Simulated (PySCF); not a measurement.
Gas-phase reaction: 3 SnH2F2 + O3 = 3 SnO + 6 HF

Energies from PySCF, thermal terms from the rigid-rotor harmonic-oscillator model, ideal gas at 1 bar. † marks an energy on the PBE0/def2-TZVP geometry and frequencies; other levels use their own. All species are closed-shell singlets. Sn: scalar-relativistic def2 core potential, no spin-orbit coupling. SnH2F2: computed as isolated molecules; such fragments, hydroxides, amides, oligomers or adducts are transient or little studied in the gas. The harmonic model lacks anharmonicity and excited electronic states, which grow with temperature; levels with a mode under 35 cm⁻¹ are left out. Strong static correlation: O3.

| level | ΔE electronic, kJ | ΔH°(298 K), kJ | ΔS°(298 K), J/K | ΔG°(800 K), kJ |
|---|---|---|---|---|
| M06-2X/def2-TZVP† | -172 | -140 | 624 | -638 |
| PBE/def2-SVP | -107 | -75 | 621 | -571 |
| PBE/def2-TZVP† | -222 | -191 | 624 | -689 |
| PBE0/def2-TZVP | -201 | -170 | 624 | -668 |
| r2SCAN/def2-TZVP† | -158 | -127 | 624 | -625 |
| ωB97X-V/def2-TZVP† | -125 | -94 | 624 | -592 |
ΔH° is lowest at PBE/def2-TZVP† and highest at PBE/def2-SVP. No reference value is set beside these.
